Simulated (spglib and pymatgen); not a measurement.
Dy5(SiSb)2 in Cmce

Space group Cmce (No. 64); a = 15.0793 Å, b = 7.8385 Å, c = 7.8631 Å, α = β = γ = 90.00°

```json
[
 {"atom": "Dy", "site": "16g", "symmetry": "1", "x": "0.1258", "y": "0.3340", "z": "0.1659"},
 {"atom": "Dy", "site": "4a", "symmetry": "2/m..", "x": "0.0000", "y": "0.0000", "z": "0.0000"},
 {"atom": "Si", "site": "8f", "symmetry": "m..", "x": "0.0000", "y": "0.1319", "z": "0.3695"},
 {"atom": "Sb", "site": "8d", "symmetry": "2..", "x": "0.2052", "y": "0.0000", "z": "0.0000"}
]
```

**Question.** List all atoms of the conventional cell.

**Answer.** 36 atoms, in fractional coordinates:

```csv
atom,x,y,z
Dy,0.1258,0.1660,0.6659
Dy,0.1258,0.3340,0.1659
Dy,0.1258,0.6660,0.8341
Dy,0.1258,0.8340,0.3341
Dy,0.3742,0.1660,0.8341
Dy,0.3742,0.3340,0.3341
Dy,0.3742,0.6660,0.6659
Dy,0.3742,0.8340,0.1659
Dy,0.6258,0.1660,0.8341
Dy,0.6258,0.3340,0.3341
Dy,0.6258,0.6660,0.6659
Dy,0.6258,0.8340,0.1659
Dy,0.8742,0.1660,0.6659
Dy,0.8742,0.3340,0.1659
Dy,0.8742,0.6660,0.8341
Dy,0.8742,0.8340,0.3341
Dy,0.0000,0.0000,0.0000
Dy,0.0000,0.5000,0.5000
Dy,0.5000,0.0000,0.5000
Dy,0.5000,0.5000,0.0000
Si,0.0000,0.1319,0.3695
Si,0.0000,0.3681,0.8695
Si,0.0000,0.6319,0.1305
Si,0.0000,0.8681,0.6305
Si,0.5000,0.1319,0.1305
Si,0.5000,0.3681,0.6305
Si,0.5000,0.6319,0.3695
Si,0.5000,0.8681,0.8695
Sb,0.2052,0.0000,0.0000
Sb,0.2052,0.5000,0.5000
Sb,0.2948,0.0000,0.5000
Sb,0.2948,0.5000,0.0000
Sb,0.7052,0.0000,0.5000
Sb,0.7052,0.5000,0.0000
Sb,0.7948,0.0000,0.0000
Sb,0.7948,0.5000,0.5000
```

Structure: Materials Project mp-1212829, relaxed with DFT. Analysis: spglib and pymatgen, 0.01 Å.
